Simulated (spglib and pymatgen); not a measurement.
Space group Pnma (No. 62); a = 5.987 Å, b = 7.852 Å, c = 5.381 Å, α = 90.00°, β = 90.00°, γ = 90.00°

```json
[
 {"atom": "Pr", "site": "4c", "symmetry": ".m.", "x": "0.0754", "y": "0.2500", "z": "0.9731"},
 {"atom": "Ru", "site": "4b", "symmetry": "-1", "x": "0.0000", "y": "0.0000", "z": "0.5000"},
 {"atom": "O", "site": "4c", "symmetry": ".m.", "x": "0.4635", "y": "0.2500", "z": "0.1056"},
 {"atom": "O", "site": "8d", "symmetry": "1", "x": "0.1974", "y": "0.5510", "z": "0.1843"}
]
```

**Question.** Treat the ions as point charges Pr +3, Ru +3, O -2: what are the Madelung potentials and the lattice sum per formula unit?

**Answer.** Ewald energy -161.23 eV per PrRuO3 (-15556 kJ/mol). Potentials: Pr (4c) -28.77 V, Ru (4b) -34.44 V, O (4c) 22.48 V, O (8d) 21.97 V (zero of potential: the cell average). This is the point-charge term alone, without repulsion, polarisation or covalency.

The structure is the DFT-relaxed one (GGA, GGA+U or r2SCAN) of Materials Project entry mp-20186. Worked out with spglib and pymatgen to 0.01 Å.
